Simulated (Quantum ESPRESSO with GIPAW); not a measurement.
# Alloying and the 137Ba line: BaCa7F16 to BaF2

Ordered cells of 24 atoms, built on the structure of CaF2, stand for the alloy; x is the share of Ca sites taken by Ba. GIPAW with PBEsol and plane-wave PAW files from pslibrary 1.0.0 recipes (Ca spn, F n, Ba spn), cutoffs 55 and 330 Ry, a 2×2×2 mesh in every shielding run (Quantum ESPRESSO with GIPAW, a patched development version), without spin-orbit coupling. Atoms and cell are relaxed in pw.x for each member. The cells were built for this series from an entry of the Crystallography Open Database, taken as a prototype, and need not be stable phases. Of the 14 members planned, 6 did not finish or missed the checks on convergence and the f-sum rule, and are not shown. The shielding is averaged over all Ba atoms of a cell. Members without Ba are not listed.

| cell | space group | x | mean bond at Ba (Å) | spread over Ba sites (ppm) | mean σ_iso of Ba (ppm) |
| --- | --- | --- | --- | --- | --- |
| BaCa7F16 | Fm-3m | 0.125 | 2.547 | 0.0 | 4987.8 |
| BaCa3F8 | Pm-3m | 0.250 | 2.556 | 0.0 | 4984.2 |
| BaCaF4 | P4/mmm | 0.500 | 2.604 | 0.0 | ? |
| BaCaF4 | Fd-3m | 0.500 | 2.602 | 0.0 | 5089.5 |
| Ba3CaF8 | Pm-3m | 0.750 | 2.636 | 0.0 | 5130.1 |
| Ba7CaF16 | Fm-3m | 0.875 | 2.649 | 17.7 | 5170.7 |
| BaF2 | Fm-3m | 1.000 | 2.661 | 0.0 | 5198.0 |

**Task.** Fit mean σ_iso of Ba against x, the share of Ca sites taken by Ba; judge whether a straight line is enough, and predict the withheld row (x = 0.500).

1. The 6 known rows give Σx = 3.500, Σy = 30560.3, Σx² = 2.656250 and Σxy = 17984.2125.

2. Slope b = (nΣxy − ΣxΣy)/(nΣx² − (Σx)²) = 256.06 and intercept a = (Σy − bΣx)/n = 4944.01 ppm.

3. Residuals y − a − bx, in the order of the table: +11.8, -23.8, +17.5, -6.0, +2.6, -2.1 ppm; r.m.s. 13 ppm, R² = 0.974. A quadratic term would give an r.m.s. of 13 ppm; with that gain the simpler line is kept. The line kept misses by over a twentieth of the range, so its prediction is rough.

4. At x = 0.500, inside the fitted range, the line gives 5072.0 ppm.

5. The run gives 5053.0 ppm. The line misses by +19.0 ppm; that is within twice the r.m.s. of the fit. The rows are not monotonic, which a line can't follow.

On the line the mean shielding rises by 26 ppm for each 0.1 of x, so the shift moves the other way. Two arrangements at the same x differ by up to 36.5 ppm, which no function of x can follow. Within one cell the sites spread over as much as 18 ppm: a random alloy shows a broad or split line, which the quadrupolar coupling of this nucleus may widen much more. The macroscopic shape term is left out. It is common to all sites of a cell; for a sphere, judged roughly from the xx and yy parts of the valence susceptibility, it lies between 8.4 and 9.2 ppm in these runs.

Measured cost of this study's runs, whether or not they are used above (PBEsol, 24 atoms, k-mesh 2×2×2, cutoff 55 Ry), on shared hosts:

| program | run | formula | hardware | runs | wall time |
| --- | --- | --- | --- | --- | --- |
| Quantum ESPRESSO's pw.x | cell relaxation | BaF2 | 4 MPI ranks of Arm Neoverse N1 | 1 | 21 min |
| Quantum ESPRESSO's pw.x | SCF | BaF2 | 4 MPI ranks of Arm Neoverse N1 | 1 | 3.8 min |
| Quantum ESPRESSO's gipaw.x | NMR shieldings | BaF2 | 4 MPI ranks of Arm Neoverse N1 | 1 | 33 min |
| Quantum ESPRESSO's pw.x | cell relaxation | Ba7CaF16 | 4 MPI ranks of Arm Neoverse V2 | 1 | 22 min |
| Quantum ESPRESSO's pw.x | SCF | Ba7CaF16 | 4 MPI ranks of Arm Neoverse V2 | 1 | 2.2 min |
| Quantum ESPRESSO's gipaw.x | NMR shieldings | Ba7CaF16 | 4 MPI ranks of Arm Neoverse V2 | 1 | 23 min |
| Quantum ESPRESSO's pw.x | cell relaxation | various | 4 MPI ranks of Arm Neoverse V1 | 4 | 17 to 26 min each |
| Quantum ESPRESSO's pw.x | SCF | various | 4 MPI ranks of Arm Neoverse V1 | 5 | 2.7 to 3.6 min each |
| Quantum ESPRESSO's gipaw.x | NMR shieldings | various | 4 MPI ranks of Arm Neoverse V1 | 5 | 19 to 37 min each |
| Quantum ESPRESSO's pw.x | cell relaxation | BaCaF4 | 4 MPI ranks of AMD EPYC 9B45 (Zen 5) | 1 | 11 min |
| Quantum ESPRESSO's pw.x | SCF | BaCaF4 | 4 MPI ranks of AMD EPYC 9B45 (Zen 5) | 1 | 86 s |
| Quantum ESPRESSO's gipaw.x | NMR shieldings | BaCaF4 | 4 MPI ranks of AMD EPYC 9B45 (Zen 5) | 1 | 12 min |

Each time is that of one step. Some steps read the files of earlier runs, which need not all be listed here.

[Hosts, paths, dates, database ids (printed as entryN), source tags and the programs' standing remarks are cut or masked in the printed files.]

[This study's Quantum ESPRESSO runs used a patched development version (8.0dev).]
